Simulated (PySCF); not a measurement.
Gas-phase reaction: 3 CH2 + 2 C3H3 (propargyl) = 3 C3H4 (propyne)

Method: PySCF energies (xtb for GFN2) plus ideal-gas RRHO corrections (1 bar). The comparison is the NASA 1993 polynomial table, which mixes measured and estimated data. † marks an energy on the PBE0/def2-TZVP geometry and frequencies; other levels use their own. CCSD(T) freezes the core. Open shells (unrestricted): CH2 (multiplicity 3), C3H3 (propargyl) (multiplicity 2); the rest are closed-shell singlets. GFN2 has no spin-polarisation term. B3LYP is the form with VWN-RPA correlation. CCSD(T) isn't extrapolated to the basis-set limit; its ΔH°(298 K) is -1255.2 kJ in def2-SVP and -1284.5 kJ in def2-TZVPP. The harmonic model lacks anharmonicity and excited electronic states, which grow with temperature; levels with a mode under 35 cm⁻¹ are left out. The table's entry may be an old estimate for CH2, C3H3 (propargyl) (not checked at source). Warning, large T1 diagnostic: C3H3 (propargyl) (CCSD(T)/def2-SVP†, CCSD(T)/def2-TZVPP†). Warning, spin contamination: C3H3 (propargyl) (CCSD(T)/def2-SVP†, CCSD(T)/def2-TZVPP†, HF/def2-TZVP†).

| level | ΔH°(298 K), kJ | minus table | ΔG°(2500 K), kJ |
|---|---|---|---|
| table | -1304.9 | - | -407.7 |
| B3LYP/def2-TZVP† | -1252.0 | 52.9 | -330.0 |
| CCSD(T)/def2-SVP† | -1255.2 | 49.7 | -333.3 |
| CCSD(T)/def2-TZVPP† | -1284.5 | 20.4 | -362.5 |
| GFN2-xTB | -1841.0 | -536.1 | -922.3 |
| HF/def2-TZVP† | -786.4 | 518.5 | 135.5 |
| M06-2X/def2-TZVP† | -1296.9 | 8.0 | -375.0 |
| PBE/def2-TZVP† | -1281.4 | 23.5 | -359.4 |
| r2SCAN/def2-TZVP† | -1174.7 | 130.2 | -252.8 |
| LDA/def2-TZVP† | -1483.9 | -179.0 | -562.0 |
| ωB97M-V/def2-TZVP† | -1314.7 | -9.8 | -392.7 |
| ωB97X-V/def2-TZVP† | -1323.5 | -18.6 | -401.5 |
